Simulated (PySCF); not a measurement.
Gas-phase reaction: 2 TaCl3NH + 2 Cl + 2 HF = 2 TaCl4NH2 + F2

Computed with PySCF and rigid-rotor harmonic-oscillator thermochemistry at 1 bar. † marks an energy on the PBE0/def2-TZVP geometry and frequencies. CCSD(T) freezes the core. Open shells (unrestricted): Cl (multiplicity 2, electronic degeneracy 6); the rest are closed-shell singlets. Spin-orbit splitting is ignored; it lowers the true energy and changes the entropy of Cl. B3LYP is the form with VWN-RPA correlation. Ta: scalar-relativistic def2 core potential, no spin-orbit coupling. TaCl3NH, TaCl4NH2: computed as isolated molecules; such fragments, hydroxides, amides, oligomers or adducts are transient or little studied in the gas. CCSD(T) isn't extrapolated to the basis-set limit. The harmonic model lacks anharmonicity and excited electronic states, which grow with temperature; levels with a mode under 35 cm⁻¹ are left out. Soft modes under 120 cm⁻¹ make the harmonic entropy rough for TaCl3NH, TaCl4NH2.

```tsv
level	ΔE electronic, kJ	ΔH°(298 K), kJ	ΔS°(298 K), J/K	ΔG°(1200 K), kJ
B3LYP/def2-TZVP†	-120	-102	-394	370
CCSD(T)/def2-SVP†	-97	-79	-394	393
M06-2X/def2-TZVP†	-150	-132	-394	340
PBE/def2-TZVP†	-199	-181	-394	290
PBE0/def2-QZVP†	-152	-135	-394	337
PBE0/def2-SVP†	-202	-184	-394	288
ωB97X-V/def2-TZVP†	-176	-158	-394	313
```
ΔH° is lowest at PBE0/def2-SVP† and highest at CCSD(T)/def2-SVP†. No reference value is set beside these.
